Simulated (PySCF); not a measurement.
Constitutional and geometric isomers with formula C5H8. Isolated molecules, 0 K electronic values unless said otherwise. One relaxed conformer stands for each flexible species; it need not be the lowest. Strings in code marks are SMILES.

Quantity: electronic energy of isomers of C5H8 relative to `C=C/C=C/C` (C–C–C–C torsion 180°), in eV.

Level 1: B3LYP-D3(BJ)/def2-TZVP (PySCF)
Level 2: B3LYP/6-31G* // B3LYP-D3(BJ)/def2-TZVP (PySCF)
Level 3: frozen-core MP2/6-31G* // B3LYP-D3(BJ)/def2-TZVP (PySCF)
Level 4: HF/STO-3G // B3LYP-D3(BJ)/def2-TZVP (PySCF)

```json
[
 {"species": "`CC1=C(C)C1`", "level 1": "1.31", "level 2": "1.17", "level 3": "(withheld)", "level 4": "(withheld)"},
 {"species": "`CC=C1CC1`", "level 1": "0.91", "level 2": "0.82", "level 3": "(withheld)", "level 4": "0.231"},
 {"species": "`CC1(C)C=C1`", "level 1": "1.66", "level 2": "1.60", "level 3": "1.30", "level 4": "1.02"},
 {"species": "`C[C@@H]1C=CC1`", "level 1": "0.72", "level 2": "0.60", "level 3": "0.373", "level 4": "(withheld)"},
 {"species": "`C#CCCC`", "level 1": "0.83", "level 2": "(withheld)", "level 3": "0.57", "level 4": "-0.035"},
 {"species": "`C=C1CCC1`", "level 1": "0.56", "level 2": "0.47", "level 3": "0.333", "level 4": "(withheld)"},
 {"species": "`C=C/C=C\\C` (C–C–C–C torsion 180°)", "level 1": "0.052", "level 2": "0.067", "level 3": "0.067", "level 4": "0.073"},
 {"species": "`C1CC12CC2`", "level 1": "1.22", "level 2": "1.09", "level 3": "0.76", "level 4": "-0.005"},
 {"species": "`C[C@]12C[C@H]1C2`", "level 1": "(withheld)", "level 2": "(withheld)", "level 3": "0.84", "level 4": "0.46"},
 {"species": "`C#CC(C)C`", "level 1": "(withheld)", "level 2": "(withheld)", "level 3": "0.51", "level 4": "-0.028"},
 {"species": "`CCC1C=C1` (C–C–C–C torsion 147°)", "level 1": "1.75", "level 2": "(withheld)", "level 3": "1.43", "level 4": "1.10"},
 {"species": "`CCC1=CC1` (C–C–C–C torsion 0°)", "level 1": "1.56", "level 2": "1.46", "level 3": "1.25", "level 4": "(withheld)"}
]
```

Q: Some entries are withheld; supply them.

A: 
- `CC1=C(C)C1`, level 3: 1.00
- `CC1=C(C)C1`, level 4: 0.60
- `CC=C1CC1`, level 3: 0.70
- `C[C@@H]1C=CC1`, level 4: -0.48
- `C#CCCC`, level 2: 0.85
- `C=C1CCC1`, level 4: -0.79
- `C[C@]12C[C@H]1C2`, level 1: 1.36
- `C[C@]12C[C@H]1C2`, level 2: 1.19
- `C#CC(C)C`, level 1: 0.81
- `C#CC(C)C`, level 2: 0.85
- `CCC1C=C1` (C–C–C–C torsion 147°), level 2: 1.68
- `CCC1=CC1` (C–C–C–C torsion 0°), level 4: 0.89
